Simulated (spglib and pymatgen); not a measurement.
Space group I4/mmm (No. 139); a = b = 4.150 Å, c = 9.707 Å, α = β = γ = 90.00°

```csv
atom,site,symmetry,x,y,z
Lu,2a,4/mmm,0.0000,0.0000,0.0000
Si,4e,4mm,0.0000,0.0000,0.3825
Pt,4d,-4m2,0.0000,0.5000,0.2500
```

Question: Which reflections appear in the electron diffraction pattern down [112]?

Answer: one of each Friedel pair, out to 0.99 1/Å (kinematic intensities, thin crystal, no double diffraction; above 0.5 % of the strongest):

```tsv
hkl	g (1/Å)	d (Å)	I (%)
1 -1 0	0.341	2.934	1.3
2 -2 0	0.682	1.467	100
2 2 -2	0.712	1.404	8.1
3 1 -2	0.789	1.267	54
1 3 -2	0.789	1.267	54
4 0 -2	0.986	1.014	3.9
0 4 -2	0.986	1.014	3.9
```

The structure is the DFT-relaxed one (GGA, GGA+U or r2SCAN) of Materials Project entry mp-7109. Worked out with spglib and pymatgen to 0.01 Å.
